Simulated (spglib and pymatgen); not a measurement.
Space group I4/mmm (No. 139); a = b = 3.584 Å, c = 10.248 Å, α = β = γ = 90.00°

```
atom  site  symmetry       x       y       z
----  ----  --------  ------  ------  ------
La      2a     4/mmm  0.0000  0.0000  0.0000
Co      4d      -4m2  0.0000  0.5000  0.2500
B       4e       4mm  0.0000  0.0000  0.3312
```

All La atoms are moved by 0.15 Å along [001], the rest is kept.

Problem. Give the symmetry of the changed crystal and its independent sites.

Solution. Tetragonal, point group 4mm (order 8, from 16), Pearson symbol tI10. Geometry alone; nothing is said of energy. Sites in one of the equivalent settings:

Space group I4mm (No. 107); a = 3.584 Å, b = 3.584 Å, c = 10.248 Å, α = 90.00°, β = 90.00°, γ = 90.00°

| atom | site | symmetry | x | y | z |
|---|---|---|---|---|---|
| La | 2a | 4mm | 0.0000 | 0.0000 | 0.0146 |
| Co | 4b | 2mm. | 0.0000 | 0.5000 | 0.2500 |
| B | 2a | 4mm | 0.0000 | 0.0000 | 0.6688 |
| B | 2a | 4mm | 0.0000 | 0.0000 | 0.3312 |

Coordinates from mp-2967 of the Materials Project (computed, not measured). Worked out with spglib and pymatgen to 0.01 Å.
